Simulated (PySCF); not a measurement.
Gas-phase reaction: In2O + H2O → 2 InH + O2

Energies from PySCF, thermal terms from the rigid-rotor harmonic-oscillator model, ideal gas at 1 bar. † marks an energy on the PBE0/def2-TZVP geometry and frequencies. CCSD(T) freezes the core. Open shells (unrestricted): O2 (multiplicity 3); the rest are closed-shell singlets. In: scalar-relativistic def2 core potential, no spin-orbit coupling. InH: computed as isolated molecules; such fragments, hydroxides, amides, oligomers or adducts are transient or little studied in the gas. CCSD(T) isn't extrapolated to the basis-set limit; its ΔH°(298 K) is 612.7 kJ in def2-SVP and 671.3 kJ in def2-TZVPP. The harmonic model lacks anharmonicity and excited electronic states, which grow with temperature; levels with a mode under 35 cm⁻¹ are left out. Soft modes under 120 cm⁻¹ make the harmonic entropy rough for In2O. Warning, large T1 diagnostic: In2O (CCSD(T)/def2-TZVPP†).

ΔH° and ΔS° at 298 K: CCSD(T)/def2-SVP† 613 kJ, 126 J/K; CCSD(T)/def2-TZVPP† 671 kJ, 126 J/K; M06-2X/def2-TZVP† 672 kJ, 126 J/K; PBE0/def2-QZVP† 641 kJ, 126 J/K.

With the heat capacities included, give log10 K (1 bar) at 500, 1200, 1400, 1800, 2000 K from CCSD(T)/def2-SVP†, CCSD(T)/def2-TZVPP†, M06-2X/def2-TZVP†, PBE0/def2-QZVP†.


| T (K) | CCSD(T)/def2-SVP† | CCSD(T)/def2-TZVPP† | M06-2X/def2-TZVP† | PBE0/def2-QZVP† |
|---|---|---|---|---|
| 500 | -57.4 | -63.5 | -63.6 | -60.4 |
| 1200 | -20.1 | -22.6 | -22.7 | -21.3 |
| 1400 | -16.3 | -18.5 | -18.5 | -17.3 |
| 1800 | -11.2 | -12.9 | -12.9 | -12.0 |
| 2000 | -9.4 | -10.9 | -11.0 | -10.2 |
